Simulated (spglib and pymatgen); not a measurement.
## Ce$_{5}$P$_{12}$Ru$_{19}$ in P-62m

```cif
data_Ce5P12Ru19
_chemical_formula_sum 'Ce5 P12 Ru19'
_space_group_name_H-M_alt 'P-62m'
_space_group_IT_number 189
_space_group_name_Hall 'P -6 -2'
_cell_length_a 12.63596
_cell_length_b 12.63596
_cell_length_c 3.98237
_cell_angle_alpha 90.000
_cell_angle_beta 90.000
_cell_angle_gamma 120.000
loop_
_atom_site_label
_atom_site_type_symbol
_atom_site_symmetry_multiplicity
_atom_site_Wyckoff_symbol
_atom_site_fract_x
_atom_site_fract_y
_atom_site_fract_z
_atom_site_occupancy
Ce1 Ce 3 g 0.18560 0.18560 0.50000 1
Ce2 Ce 2 c 0.33333 0.66667 0.00000 1
P1 P 3 f 0.00000 0.18580 0.00000 1
P2 P 6 k 0.17010 0.47660 0.50000 1
P3 P 3 f 0.00000 0.62620 0.00000 1
Ru1 Ru 3 f 0.00000 0.44530 0.00000 1
Ru2 Ru 3 g 0.71630 0.71630 0.50000 1
Ru3 Ru 6 j 0.18370 0.37640 0.00000 1
Ru4 Ru 6 k 0.12630 0.63440 0.50000 1
Ru5 Ru 1 a 0.00000 0.00000 0.00000 1
```

Task: How many optical modes are there at Γ, of which symmetry, and which show in IR and Raman spectra?

Result: Point group -6m2, 36 atoms in the primitive cell, 108 modes. Γ = 11A1' + 11A2' + 25E' + 4A1'' + 10A2'' + 11E''. Acoustic: E' + A2''. IR active: 24E' + 9A2''. Raman active: 11A1' + 24E' + 11E''. Silent: 11A2' + 4A1''. (Labels as in phonopy's character tables, standard setting.)

Structure: Materials Project mp-1203369, relaxed with DFT. (spglib and pymatgen; tolerance 0.01 Å.)
